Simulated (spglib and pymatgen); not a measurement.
# Sr2Cu(SeO3)3 in P-1

Space group P-1 (No. 2); a = 7.329 Å, b = 7.894 Å, c = 8.778 Å, α = 102.26°, β = 105.35°, γ = 96.67°

| atom | site | symmetry | x | y | z |
|---|---|---|---|---|---|
| Sr | 2i | 1 | 0.3756 | 0.5156 | 0.1926 |
| Sr | 2i | 1 | 0.2411 | 0.0901 | 0.3908 |
| Cu | 2i | 1 | 0.0856 | 0.3411 | 0.7476 |
| Se | 2i | 1 | 0.8999 | 0.2021 | 0.0300 |
| Se | 2i | 1 | 0.2268 | 0.6313 | 0.5868 |
| Se | 2i | 1 | 0.3652 | 0.0818 | 0.7954 |
| O | 2i | 1 | 0.1710 | 0.6230 | 0.3794 |
| O | 2i | 1 | 0.2233 | 0.4066 | 0.5902 |
| O | 2i | 1 | 0.5291 | 0.2986 | 0.3514 |
| O | 2i | 1 | 0.0575 | 0.8185 | 0.1587 |
| O | 2i | 1 | 0.8155 | 0.3973 | 0.0577 |
| O | 2i | 1 | 0.1253 | 0.2483 | 0.1666 |
| O | 2i | 1 | 0.5154 | 0.1293 | 0.6820 |
| O | 2i | 1 | 0.1526 | 0.0018 | 0.6418 |
| O | 2i | 1 | 0.6616 | 0.7017 | 0.1191 |

Task: Generate every atomic position in the conventional cell.

Result: 30 atoms, in fractional coordinates:

```
atom       x       y       z
----  ------  ------  ------
Sr    0.3756  0.5156  0.1926
Sr    0.6244  0.4844  0.8074
Sr    0.2411  0.0901  0.3908
Sr    0.7589  0.9099  0.6092
Cu    0.0856  0.3411  0.7476
Cu    0.9144  0.6589  0.2524
Se    0.1001  0.7979  0.9700
Se    0.8999  0.2021  0.0300
Se    0.2268  0.6313  0.5868
Se    0.7732  0.3687  0.4132
Se    0.3652  0.0818  0.7954
Se    0.6348  0.9182  0.2046
O     0.1710  0.6230  0.3794
O     0.8290  0.3770  0.6206
O     0.2233  0.4066  0.5902
O     0.7767  0.5934  0.4098
O     0.4709  0.7014  0.6486
O     0.5291  0.2986  0.3514
O     0.0575  0.8185  0.1587
O     0.9425  0.1815  0.8413
O     0.1845  0.6027  0.9423
O     0.8155  0.3973  0.0577
O     0.1253  0.2483  0.1667
O     0.8747  0.7517  0.8333
O     0.4846  0.8707  0.3180
O     0.5154  0.1293  0.6820
O     0.1526  0.0018  0.6418
O     0.8474  0.9982  0.3582
O     0.3384  0.2983  0.8809
O     0.6616  0.7017  0.1191
```

Structure: Materials Project mp-17738, relaxed with DFT. By spglib and pymatgen, symprec 0.01 Å.
